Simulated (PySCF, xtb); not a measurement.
C3H3BO3, SMILES C=C1C(=O)B(O)O1. One conformer was computed; it need not be the lowest.

Harmonic wavenumbers (cm⁻¹) from xtb with GFN2-xTB at its own minimum, in rising order: 91, 222, 242, 253, 383, 538, 557, 575, 697, 713, 717, 855, 875, 888, 922, 1097, 1171, 1354, 1414, 1715, 1817, 3113, 3157, 3625.

Problem. What does PBE0-D3(BJ)/def2-SVP (PySCF) give at its own minimum? (An estimate is asked for; the answer gives what the named calculation found.)

Solution. 111, 248, 259, 295, 430, 526, 574, 599, 727, 737, 794, 892, 917, 923, 965, 1164, 1269, 1379, 1562, 1778, 1928, 3188, 3302, 3926. Paired by order, the mean absolute difference is 64 cm⁻¹ and the zero-point energies are 38.6 and 40.7 kcal/mol.
